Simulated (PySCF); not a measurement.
Gas-phase reaction: 4 HBNH = 2 B + 2 H2BNH2 + N2

Energies from PySCF, thermal terms from the rigid-rotor harmonic-oscillator model, ideal gas at 1 bar. † marks an energy on the PBE0/def2-TZVP geometry and frequencies; other levels use their own. CCSD(T) freezes the core. 6-31G* has spherical d functions here. Open shells (unrestricted): B (multiplicity 2); the rest are closed-shell singlets. Spin-orbit splitting is ignored; it lowers the true energy and changes the entropy of B. B3LYP is the form with VWN-RPA correlation. HBNH, H2BNH2: computed as isolated molecules; such fragments, hydroxides, amides, oligomers or adducts are transient or little studied in the gas. CCSD(T) isn't extrapolated to the basis-set limit.

```json
[
 {"level": "B3LYP/def2-TZVP†", "ΔH°(298 K), kJ": "[?]"},
 {"level": "CCSD(T)/def2-SVP†", "ΔH°(298 K), kJ": "[?]"},
 {"level": "HF/6-31G*", "ΔH°(298 K), kJ": "526"},
 {"level": "PBE/def2-TZVP†", "ΔH°(298 K), kJ": "839"},
 {"level": "PBE0/def2-TZVP", "ΔH°(298 K), kJ": "795"},
 {"level": "r2SCAN/def2-TZVP†", "ΔH°(298 K), kJ": "814"},
 {"level": "LDA/def2-TZVP†", "ΔH°(298 K), kJ": "959"},
 {"level": "ωB97M-V/def2-TZVP†", "ΔH°(298 K), kJ": "[?]"},
 {"level": "ωB97X-V/def2-TZVP†", "ΔH°(298 K), kJ": "[?]"}
]
```

**Question.** Some entries are withheld; supply them.

**Answer.** 
- B3LYP/def2-TZVP†, ΔH°(298 K), kJ: 808
- CCSD(T)/def2-SVP†, ΔH°(298 K), kJ: 746
- ωB97M-V/def2-TZVP†, ΔH°(298 K), kJ: 798
- ωB97X-V/def2-TZVP†, ΔH°(298 K), kJ: 759
